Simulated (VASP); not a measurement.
# Dynamics of MoS2 at finite temperature, part 4 of 4

Aim: follow MoS2 in time and read averages from the run. The start is a cell from a database of measured crystal structures.

VASP 6.6.1; PBE, no spin polarisation; plane waves and PAW (Mo, S).

So far. Step 2 (Relax the host): An edge changed by 8 % against the database cell. Without a dispersion term, weakly bound directions of a crystal swell by this much or more. Step 3 (Relax the host again, on a new basis): The run ended after 20 ionic steps, 0.002 eV below its first step, once forces and stress met EDIFFG = -0.02.

## (4) Molecular dynamics (continued)

From OUTCAR (step 4):

```text
 Found      1 irreducible k-points:

   k-points           NKPTS =      1   k-points in BZ     NKDIM =      1   number of bands    NBANDS=    136

   dimension x,y,z NGX =    80 NGY =   54 NGZ =   80
   dimension x,y,z NGXF=   160 NGYF=  108 NGZF=  160

   ENCUT  =  220.0 eV  16.17 Ry    4.02 a.u.  25.10 17.12 25.68*2*pi/ulx,y,z

   NELECT =     216.0000    total number of electrons

 E-fermi :   4.7325

 k-point     1 :       0.0000    0.0000    0.0000
  band No.  band energies     occupation
    ...
    104       3.5273      2.00000
    105       3.5813      2.00000
    106       3.6780      2.00000
    107       3.7296      2.00000
    108       3.8620      2.00000
    109       5.5990      0.00000
    110       5.7589      0.00000
    111       5.8324      0.00000
    112       5.9302      0.00000
    113       5.9853      0.00000
    ...

  Total      -18.1042282    -17.4277563    -28.4313048      2.2846951     -2.3350621     -5.1117054
  in kB      -40.2835352    -38.7783244    -63.2622087      5.0836519     -5.1957230    -11.3740040
  external PRESSURE =     -47.4413561 kB  Pullay stress =       0.0000000 kB

  energy-cutoff  :      220.00
  volume of cell :      720.05
      direct lattice vectors                 reciprocal lattice vectors
     1.591922538  2.757290718 20.505414142     0.157042817  0.090668713  0.024383804
    -3.183845076  1.838193812 13.670276094    -0.235564226  0.045334356  0.012191902
     0.000000000 -5.514581435 20.505414142     0.000000000 -0.120891617  0.016255869

 POSITION                                       TOTAL-FORCE (eV/Angst)
 -----------------------------------------------------------------------------------
      1.51349      2.70595     20.62851         3.477308      0.817924     -0.736184
      1.54398      0.97197     27.41006         0.736706     -1.214644     -1.501528
      1.56297     -0.92646     34.20133         0.525005      1.769969      0.563663
     -1.53093     -4.53650     27.28567        -0.971504      0.113296      0.017267
     -1.48731     -0.90411     13.62517        -2.007088     -0.138605      0.336368
     -0.14627     -0.08572     41.08928         1.818123      1.325128     -0.555786
     -0.02253      1.81058     13.62468         1.289932      0.825592      1.414885
     -0.06767     -0.00332     20.47925         1.837187     -1.003282      0.624343
      0.13610     -1.84484     27.33996        -2.229058     -0.307464      0.486489
     -1.52710     -2.71071     40.88310        -1.743658     -0.729151      2.362381
     -1.61742      1.00254     27.34630         1.497660     -1.832425      0.766161
     -1.62946     -1.02391     34.14318         0.242590      1.197575      0.500569
     -0.01404      0.06040      8.36191         0.620784      0.325634     -0.220607
      0.04282     -1.69073     15.29712        -0.355113     -1.013679     -0.720279
      0.04922     -3.74603     22.06715        -1.171731      0.978218      0.931585
     -1.59827      0.98709     15.24912         0.566493     -1.133093      0.061900
     -1.57790     -0.86882     22.09720        -0.713022     -0.527544     -0.187163
     -1.52253     -2.66021     28.96619        -0.225268     -0.579326     -1.336235
     -0.00757      1.85323     22.10034        -1.283030     -0.781642      0.390439
     -0.02807     -0.03640     28.96362         0.131158      0.523855     -0.683175
      0.03907     -1.77832     35.81682        -0.604406     -1.074051     -1.004390
     -1.41875      2.78112     28.93527        -1.201274      0.683339     -0.810746
     -1.50737      0.83059     35.63935        -0.571624      0.792350     -0.165397
     -1.65283     -1.04330     42.75128         0.457857      0.458035     -1.745899
     -0.00732     -0.03124      5.20996         0.305441      0.261034      0.336424
      0.09947     -1.81802     12.09302        -0.678382     -0.297230      0.080221
     -0.11561     -3.76367     19.02987        -0.062816      0.290485     -0.232280
     -1.64099      0.94289     12.10343         0.065242     -0.163570      0.196369
     -1.61018     -0.93608     18.90825        -0.636990     -0.126633      1.147347
     -1.62458     -2.57595     25.77488         0.749721     -1.257934      0.224512
      0.18197      1.83498     19.09408        -2.147492     -0.593840     -3.242205
     -0.06604     -0.02278     25.79358         0.888734      0.711664      0.408006
     -0.08337     -1.84810     32.64461         1.065885     -0.382704     -0.645428
     -1.58884      2.68247     25.71516         0.091135      1.427089      0.309302
     -1.60445      0.84192     32.50114         0.113875      0.361550      1.352117
     -1.58270     -0.93456     39.26758         0.140462      0.306486      1.248853
 -----------------------------------------------------------------------------------
    total drift:                                0.018841      0.012406     -0.028103

  FREE ENERGIE OF THE ION-ELECTRON SYSTEM (eV)
  ---------------------------------------------------
  free  energy   TOTEN  =      -258.4784071157 eV

  energy  without entropy=     -258.4784047158  energy(sigma->0) =     -258.47840592

[... 3 further parts left out ...]
```

The trajectory, sampled:

```
time (fs)  T (K)  potential (meV/atom)
      2.0    700                   0.0
     28.0    389                  71.5
     56.0    584                  70.4
     82.0    600                  82.8
    108.0    662                  78.8
    134.0    507                  90.5
    162.0    583                  84.7
    188.0    619                  95.1
    214.0    556                 113.4
    240.0    764                  79.4
    268.0    727                  87.2
    294.0    594                  90.2
    320.0    708                  91.6
    346.0    765                  74.7
    374.0    726                  83.4
    400.0    746                  88.0
```

Mean square displacement at the end: Mo 0.014 Å², S 0.017 Å².

Positions (Å) and forces (eV/Å) at 400.0 fs:

```xyz
36
Lattice="1.592 2.757 20.505 -3.184 1.838 13.670 0.000 -5.515 20.505" Properties=species:S:1:pos:R:3:forces:R:3 pbc="T T T"
Mo    1.513    2.706   20.629    3.477    0.818   -0.736
Mo    1.544    0.972   27.410    0.737   -1.215   -1.502
Mo    1.563   -0.926   34.201    0.525    1.770    0.564
Mo   -1.531   -4.537   27.286   -0.972    0.113    0.017
Mo   -1.487   -0.904   13.625   -2.007   -0.139    0.336
Mo   -0.146   -0.086   41.089    1.818    1.325   -0.556
Mo   -0.023    1.811   13.625    1.290    0.826    1.415
Mo   -0.068   -0.003   20.479    1.837   -1.003    0.624
Mo    0.136   -1.845   27.340   -2.229   -0.307    0.486
Mo   -1.527   -2.711   40.883   -1.744   -0.729    2.362
Mo   -1.617    1.003   27.346    1.498   -1.832    0.766
Mo   -1.629   -1.024   34.143    0.243    1.198    0.501
S    -0.014    0.060    8.362    0.621    0.326   -0.221
S     0.043   -1.691   15.297   -0.355   -1.014   -0.720
S     0.049   -3.746   22.067   -1.172    0.978    0.932
S    -1.598    0.987   15.249    0.566   -1.133    0.062
S    -1.578   -0.869   22.097   -0.713   -0.528   -0.187
S    -1.523   -2.660   28.966   -0.225   -0.579   -1.336
S    -0.008    1.853   22.100   -1.283   -0.782    0.390
S    -0.028   -0.036   28.964    0.131    0.524   -0.683
S     0.039   -1.778   35.817   -0.604   -1.074   -1.004
S    -1.419    2.781   28.935   -1.201    0.683   -0.811
S    -1.507    0.831   35.639   -0.572    0.792   -0.165
S    -1.653   -1.043   42.751    0.458    0.458   -1.746
S    -0.007   -0.031    5.210    0.305    0.261    0.336
S     0.099   -1.818   12.093   -0.678   -0.297    0.080
S    -0.116   -3.764   19.030   -0.063    0.290   -0.232
S    -1.641    0.943   12.103    0.065   -0.164    0.196
S    -1.610   -0.936   18.908   -0.637   -0.127    1.147
S    -1.625   -2.576   25.775    0.750   -1.258    0.225
S     0.182    1.835   19.094   -2.147   -0.594   -3.242
S    -0.066   -0.023   25.794    0.889    0.712    0.408
S    -0.083   -1.848   32.645    1.066   -0.383   -0.645
S    -1.589    2.682   25.715    0.091    1.427    0.309
S    -1.604    0.842   32.501    0.114    0.362    1.352
S    -1.583   -0.935   39.268    0.140    0.306    1.249
```

Numbers from this step:

| Quantity | Value |
| --- | --- |
| electronic cycles | 1347 |
| electrons | 216 |
| mean temperature over the second half | 653.0 K |
| mean potential energy over the second half | -7.179 eV/atom |

Second half of the stage. Table of pair distribution g(r) by r; read off at these points:

```
r (Å)    S-S   S-Mo  Mo-Mo
 0.04      0      0      0
 0.21      0      0      0
 0.39      0      0      0
 0.56      0      0      0
 0.64      0      0      0
 0.81      0      0      0
 0.99      0      0      0
 1.16      0      0      0
 1.33      0      0      0
 1.50      0      0      0
 1.67      0      0      0
 1.84      0      0      0
 1.93      0      0      0
 2.10      0      0      0
 2.27      0   1.88      0
 2.44      0   11.6      0
 2.61      0  0.759      0
 2.79  0.053      0      0
 2.96   1.29      0  0.468
 3.04   3.38      0   4.72
 3.21   4.76      0   11.5
 3.39   1.25      0   1.43
 3.56  0.016      0      0
 3.73   0.01  0.123      0
 3.90  0.422   2.10      0
 4.07   1.12   2.37      0
 4.16   1.20   1.22      0
 4.33   1.48  0.044      0
 4.50   2.55      0      0
 4.67  0.588      0      0
 4.84  0.012  0.274      0
 5.01  0.282   2.75      0
 5.19  0.988   3.35      0
 5.36  0.963  0.854   1.38
 5.44   1.42  0.615   2.89
 5.53   1.49  0.677   3.44
 5.61   1.04  0.596   2.49
 5.79  0.228  0.216  0.073
 5.96  0.587  0.273      0
```

Beyond half the shortest lattice vector, 4.2 Å, g(r) counts periodic images.

The mean square displacement (Mo) oscillates, so the rows of the table below give means over windows of 20 fs about each position, cut where the curve ends. Its maxima inside the range that stand out by 2 % of the span (fs: Å²): 50.0: 0.0108, 74.0: 0.0109, 128.0: 0.0164, 170.0: 0.0157, 214.0: 0.0161, 260.0: 0.0182, 324.0: 0.0166. Its minima: 64.0: 0.0104, 88.0: 0.01, 160.0: 0.015, 194.0: 0.0132, 238.0: 0.0132, 290.0: 0.014, 370.0: 0.0122.

From every step, with the plain mean of all displacements taken off; figures from the saved frames alone differ a little. The mean square displacement by time; means over each step:

```
time (fs)  Mo (Å²)  S (Å²)
       20  0.00389  0.0114
       40  0.00899  0.0182
       60   0.0106  0.0170
       80   0.0104  0.0203
      100   0.0117  0.0201
      120   0.0155  0.0195
      140   0.0161  0.0240
      160   0.0154  0.0231
      180   0.0149  0.0228
      200   0.0141  0.0239
      220   0.0150  0.0257
      240   0.0142  0.0236
      260   0.0176  0.0248
      280   0.0150  0.0243
      300   0.0147  0.0234
      320   0.0163  0.0227
      340   0.0151  0.0236
      360   0.0123  0.0261
      380   0.0131  0.0241
```

## (5) Summary of results

```
stage 1 (andersen, 700 to 700 K) : mean temperature over the second half 653 K
```

What this shows: Over the second half of the last stage the temperature averages 653 K, against a target of 700 K at its end. The stage lasts 398 fs, and over its second half the mean square displacements average 0.015 Å² for Mo and 0.024 Å² for S. In the last stage all atoms vibrate about fixed places. The run is short and the cell small, so averages carry sampling noise and a crystal can overheat past its melting point. Pair distances beyond half the cell's width count periodic images.

Wall times in the study that this comes from, which may hold more runs than are used here (VASP, PBE, MoS2), all on 4 MPI ranks of AMD EPYC 7R43 (Zen 3), shared host:

| run | atoms | k-mesh | cutoff | runs | wall time |
| --- | --- | --- | --- | --- | --- |
| cell relaxation | 3 | 7×7×7 | 350 eV | 2 | 7.6 to 8.5 min each |
| dynamics of 200 steps | 36 | 1×1×1 | 220 eV | 1 | 2.1 h |

[Lines on the potential files, build, host, timing and source positions are cut from VASP's logs without a mark.]

[Logs are printed without paths, hosts, clocks, repeated set-up lines and the standing remarks that a program may print on its own settings, such as how far it seeks lower states.]

[Hosts, paths, dates, database ids (printed as entryN), source tags and the programs' standing remarks are cut or masked in the printed files.]

[Runs that stopped without an error message from VASP are left out.]
